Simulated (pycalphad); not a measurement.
All values are pycalphad results on the COST 507 light-alloy database (1999) (1 atm), not direct measurements. The database dates from 1999; later assessments differ in places, in temperatures and in the compounds included. Diffusion is slow at the low end, where real alloys seldom reach equilibrium.

**Cu-82.49Y (wt.%): equilibrium cooling sequence**

| T (K) | phases above | phases below |
|---|---|---|
| 1510.9 | liquid | hcp + liquid |
| 1069.9 | hcp + liquid | CUY + hcp |

Changes were sought between steps of 75 K, so a narrower field can be missed.

Database names, with the compositions (at.%) that they take in these runs: CUY: Cu 50 Y 50.
